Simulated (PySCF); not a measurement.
A structure optimised at B3LYP-D3(BJ)/def2-TZVP, used in a PySCF frequency run:

```
Mg
S 1 2.2845
H 2 1.3464 1 92.75
Br 1 2.3353 3 151.25 2 180.00
```

Write its SMILES, formula and point group.

[SH][Mg][Br], BrHMgS, Cs

What are its rotational constants (standard atomic weights)?

286.54, 0.97375, 0.97046 GHz
